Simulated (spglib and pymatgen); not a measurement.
## CrB2W: a form to analyse

The cell below is in an arbitrary setting: basis, origin, orientation and order of atoms are not standard.

```
CELL_PARAMETERS angstrom
      0.00000     1.52891    -4.08321
      3.00149     0.00000     0.00000
     -3.00149    -3.05782     0.00000
ATOMIC_POSITIONS crystal
  B  0.63897 0.46275 0.07273
  B  0.39183 0.83918 0.94916
  Cr 0.24049 0.76351 0.37349
  W  0.82027 0.55340 0.66338
```

Question: Find the space group, the conventional cell and the occupied Wyckoff positions.

Answer: Orthorhombic, point group mm2, Pearson symbol oS8; the primitive cell holds 4 atoms. Sites, in one of the equivalent choices of origin:

Space group Amm2 (No. 38); a = 3.001 Å, b = 3.058 Å, c = 8.166 Å, α = 90.00°, β = 90.00°, γ = 90.00°

```tsv
atom	site	symmetry	x	y	z
Cr	2a	mm2	0.0000	0.0000	0.1412
B	2b	mm2	0.5000	0.5000	0.0655
B	2a	mm2	0.0000	0.0000	0.4420
W	2b	mm2	0.5000	0.5000	0.3513
```

The structure is the DFT-relaxed one (GGA, GGA+U or r2SCAN) of Materials Project entry mp-1226242. (spglib and pymatgen; tolerance 0.01 Å.)
